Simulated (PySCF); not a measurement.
Gas-phase reaction: SiF₄ = SiF₂ + 2 F

Computed with PySCF (xtb for GFN2) and rigid-rotor harmonic-oscillator thermochemistry at 1 bar. Table values come from the NASA 1993 polynomials. After a fit of one offset per element over all species, the range-separated, M06-2X, PBE0/def2-QZVP and CCSD(T)/def2-TZVPP enthalpies, where run, lie to one side of the table for SiF₂ (-43 kJ/mol): a fault of the table's entry, another state or a shared error of the levels is possible; this was not checked at source. † marks an energy on the PBE0/def2-TZVP geometry and frequencies; other levels use their own. CCSD(T) freezes the core. 6-31G* has spherical d functions here. Open shells (unrestricted): F (multiplicity 2, electronic degeneracy 6); the rest are closed-shell singlets. GFN2 has no spin-polarisation term. Spin-orbit splitting is ignored; it lowers the true energy and changes the entropy of F. B3LYP is the form with VWN-RPA correlation. For this reaction the table lies outside the span of B3LYP, CCSD(T), M06-2X, MP2, PBE0, r2SCAN, ωB97M-V, ωB97X-V in their largest bases here; which side is off was not settled. CCSD(T) isn't extrapolated to the basis-set limit; its ΔH°(298 K) is 1023.2 kJ in def2-SVP and 1110.5 kJ in def2-TZVPP. The harmonic model lacks anharmonicity and excited electronic states, which grow with temperature; levels with a mode under 35 cm⁻¹ are left out. The table's entry may be an old estimate for SiF₂ (not checked at source).

ΔH° and ΔS° at 298 K: table 1186 kJ, 291 J/K; B3LYP/6-31G* 1082 kJ, 294 J/K; BLYP/def2-TZVP† 1083 kJ, 294 J/K; CCSD(T)/def2-TZVPP† 1110 kJ, 294 J/K; GFN2-xTB 1011 kJ, 281 J/K; HF/6-31G* 863 kJ, 296 J/K.

With the heat capacities included, give log10 K at 1000, 1400, 1600, 2000, 2500 K for each.


| T (K) | table | B3LYP/6-31G* | BLYP/def2-TZVP† | CCSD(T)/def2-TZVPP† | GFN2-xTB | HF/6-31G* |
|---|---|---|---|---|---|---|
| 1000 | -46.5 | -41.0 | -41.1 | -42.5 | -38.0 | -29.5 |
| 1400 | -28.8 | -24.9 | -24.9 | -25.9 | -22.9 | -16.6 |
| 1600 | -23.3 | -19.9 | -19.9 | -20.8 | -18.2 | -12.6 |
| 2000 | -15.6 | -12.8 | -12.8 | -13.6 | -11.7 | -7.0 |
| 2500 | -9.4 | -7.2 | -7.2 | -7.8 | -6.4 | -2.5 |
Ten kJ in ΔG° is worth 0.52 decades in K at 1000 K and 0.21 at 2500 K. Holding ΔH° and ΔS° at their 298 K values would give -9.6 (table), -7.3 (B3LYP/6-31G*), -7.3 (BLYP/def2-TZVP†) at 2500 K.
